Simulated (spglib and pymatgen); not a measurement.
# BaCo2P2H2O9 structure problem

An unreduced description of a crystal follows.

```cif
data_H2BaCo2O9P2
_chemical_formula_sum 'Ba1 Co2 H2 O9 P2'
_space_group_name_H-M_alt 'P 1'
_space_group_IT_number 1
_cell_length_a 5.27862
_cell_length_b 9.82460
_cell_length_c 5.27862
_cell_angle_alpha 59.087
_cell_angle_beta 56.038
_cell_angle_gamma 73.942
loop_
_space_group_symop_operation_xyz
  'x, y, z'
loop_
_atom_site_label
_atom_site_type_symbol
_atom_site_fract_x
_atom_site_fract_y
_atom_site_fract_z
_atom_site_occupancy
Ba1 Ba 0.65074 0.83382 0.74899 1
Co1 Co 0.92864 0.18662 0.78249 1
Co2 Co 0.26444 0.48102 0.82389 1
H1 H 0.65899 0.40042 0.05514 1
H2 H 0.77799 0.26722 0.30734 1
O1 O 0.10224 0.40102 0.36049 1
O2 O 0.67504 0.57862 0.62069 1
O3 O 0.57879 0.98902 0.17894 1
O4 O 0.21944 0.62262 0.40149 1
O5 O 0.83329 0.33382 0.06644 1
O6 O 0.03424 0.08902 0.46949 1
O7 O 0.20944 0.04502 0.96909 1
O8 O 0.47204 0.26662 0.86469 1
O9 O 0.06559 0.67862 0.97614 1
P1 P 0.31844 0.09682 0.12909 1
P2 P 0.00764 0.57082 0.34429 1
```

### Question
Determine the space group and list the independent atoms.

### Answer
Monoclinic, point group 2, Pearson symbol mS32; the primitive cell holds 16 atoms. Sites, in one of the equivalent choices of origin:

Space group C2 (No. 5); a = 9.3199 Å, b = 4.9594 Å, c = 8.4322 Å, α = 90.00°, β = 91.78°, γ = 90.00°

```
atom  site  symmetry       x       y       z
----  ----  --------  ------  ------  ------
Ba      2b         2  0.5000  0.7220  0.5000
Co      4c         1  0.1679  0.6678  0.1472
H       4c         1  0.0595  0.2898  0.9334
P       4c         1  0.3446  0.2343  0.2370
O       2a         2  0.0000  0.4045  0.0000
O       4c         1  0.3151  0.3584  0.0672
O       4c         1  0.0050  0.7857  0.2888
O       4c         1  0.2434  0.3935  0.3448
O       4c         1  0.1796  0.4259  0.7552
```

Coordinates from mp-644003 of the Materials Project (computed, not measured). (spglib and pymatgen; tolerance 0.01 Å.)
